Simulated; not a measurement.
composition Cu11Sn, cell Cu44Sn4, brought to this temperature after a much hotter stage [in the run: it was liquid; mean temperature 1346 K (target 1300 K); density 7.71 g/cm³, volume +5 % from the start cell's; mean pressure 0.8 GPa against a target of 0; one k-point, which a denser mesh shifts by -0.1 GPa in pressure and 0.06 eV/Å in forces]. The atoms began on random sites, so units and networks may differ from a laboratory melt's. Bonds are counted up to Cu-Cu 3.42 Å, Cu-Sn 3.74 Å, Sn-Sn 3.58 Å.

Task: What distribution of Cu-Sn-Cu angles does PBE run with an electronic-structure code give?

Result: mean 95°, standard deviation 35°.
```
angle (°)  p (1/°)
---------  -------
1.5         0.0000
4.5         0.0000
7.5         0.0000
10.5        0.0000
13.5        0.0000
16.5        0.0000
19.5        0.0000
22.5        0.0000
25.5        0.0000
28.5        0.0000
31.5        0.0000
34.5        0.0002
37.5        0.0014
40.5        0.0047
43.5        0.0083
46.5        0.0118
49.5        0.0133
52.5        0.0132
55.5        0.0124
58.5        0.0107
61.5        0.0085
64.5        0.0077
67.5        0.0069
70.5        0.0064
73.5        0.0064
76.5        0.0066
79.5        0.0075
82.5        0.0080
85.5        0.0086
88.5        0.0090
91.5        0.0092
94.5        0.0095
97.5        0.0100
100.5       0.0104
103.5       0.0104
106.5       0.0101
109.5       0.0091
112.5       0.0090
115.5       0.0088
118.5       0.0081
121.5       0.0078
124.5       0.0070
127.5       0.0070
130.5       0.0067
133.5       0.0065
136.5       0.0064
139.5       0.0059
142.5       0.0054
145.5       0.0052
148.5       0.0049
151.5       0.0049
154.5       0.0039
157.5       0.0038
160.5       0.0030
163.5       0.0027
166.5       0.0021
169.5       0.0017
172.5       0.0012
175.5       0.0007
178.5       0.0002
```
